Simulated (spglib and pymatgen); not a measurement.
Space group I-4 (No. 82); a = 11.6823 Å, b = 11.6823 Å, c = 5.4366 Å, α = 90.00°, β = 90.00°, γ = 90.00°

| atom | site | symmetry | x | y | z |
|---|---|---|---|---|---|
| Na | 8g | 1 | 0.0893 | 0.6048 | 0.0069 |
| Na | 2b | -4.. | 0.0000 | 0.0000 | 0.5000 |
| Dy | 8g | 1 | 0.1156 | 0.1828 | 0.0226 |
| Si | 8g | 1 | 0.2468 | 0.1034 | 0.4893 |
| O | 8g | 1 | 0.1127 | 0.3911 | 0.0131 |
| O | 8g | 1 | 0.1873 | 0.0484 | 0.7355 |
| O | 8g | 1 | 0.2056 | 0.0340 | 0.2417 |
| O | 8g | 1 | 0.2031 | 0.2357 | 0.4353 |
| F | 2a | -4.. | 0.0000 | 0.0000 | 0.0000 |

**Question.** Which lines does a powder of this crystal give with Cu Kα radiation (λ = 1.54184 Å)?

**Answer.** Simulated powder pattern, Cu Kα, λ = 1.54184 Å (kinematic, ideal powder, no thermal factors, no anomalous dispersion; the 30 strongest lines at most, above 1 %, up to 2θ = 90°):

| 2θ (°) | d (Å) | I/Imax (%) | hkl |
|---|---|---|---|
| 10.71 | 8.261 | 58 | (110) |
| 15.17 | 5.841 | 29 | (200) |
| 18.00 | 4.929 | 100 | (101) |
| 23.62 | 3.767 | 49 | (211)+(121) |
| 24.09 | 3.694 | 52 | (310)+(130) |
| 28.19 | 3.166 | 67 | (301) |
| 30.61 | 2.921 | 18 | (400) |
| 32.16 | 2.783 | 75 | (231)+(321) |
| 32.52 | 2.754 | 13 | (330) |
| 32.95 | 2.718 | 47 | (002) |
| 34.33 | 2.612 | 35 | (240)+(420) |
| 35.74 | 2.513 | 61 | (411)+(141) |
| 39.33 | 2.291 | 19 | (510)+(150) |
| 41.23 | 2.189 | 30 | (312)+(132) |
| 42.09 | 2.147 | 41 | (341)+(431) |
| 45.59 | 1.990 | 20 | (402) |
| 46.97 | 1.934 | 19 | (332) |
| 48.32 | 1.884 | 45 | (242)+(422) |
| 49.34 | 1.847 | 15 | (620)+(260) |
| 50.39 | 1.811 | 39 | (611)+(161) |
| 53.52 | 1.712 | 11 | (123)+(213) |
| 55.63 | 1.652 | 21 | (550)+(710) |
| 58.34 | 1.582 | 13 | (233)+(323) |
| 60.12 | 1.539 | 26 | (271)+(721) |
| 60.61 | 1.528 | 13 | (622)+(262) |
| 64.63 | 1.442 | 14 | (651)+(561) |
| 65.15 | 1.432 | 12 | (343)+(433) |
| 66.19 | 1.412 | 23 | (552)+(712) |
| 71.59 | 1.318 | 12 | (613)+(163) |
| 79.36 | 1.207 | 12 | (581)+(851) |

The structure is the DFT-relaxed one (GGA, GGA+U or r2SCAN) of Materials Project entry mp-1192543. By spglib and pymatgen, symprec 0.01 Å.
